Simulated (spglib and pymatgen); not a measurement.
Space group P4/mbm (No. 127); a = b = 7.469 Å, c = 3.749 Å, α = β = γ = 90.00°

```json
[
 {"atom": "Tb", "site": "4h", "symmetry": "m.2m", "x": "0.1751", "y": "0.3249", "z": "0.5000"},
 {"atom": "Cd", "site": "2a", "symmetry": "4/m..", "x": "0.0000", "y": "0.0000", "z": "0.0000"},
 {"atom": "Cu", "site": "4g", "symmetry": "m.2m", "x": "0.3801", "y": "0.1199", "z": "0.0000"}
]
```

**Question.** Expand the sites to the full conventional cell.

**Answer.** 10 atoms, in fractional coordinates:

```
atom       x       y       z
----  ------  ------  ------
Tb    0.1751  0.3249  0.5000
Tb    0.3249  0.8249  0.5000
Tb    0.6751  0.1751  0.5000
Tb    0.8249  0.6751  0.5000
Cd    0.0000  0.0000  0.0000
Cd    0.5000  0.5000  0.0000
Cu    0.1199  0.6199  0.0000
Cu    0.3801  0.1199  0.0000
Cu    0.6199  0.8801  0.0000
Cu    0.8801  0.3801  0.0000
```

Coordinates from mp-1208521 of the Materials Project (computed, not measured). (spglib and pymatgen; tolerance 0.01 Å.)
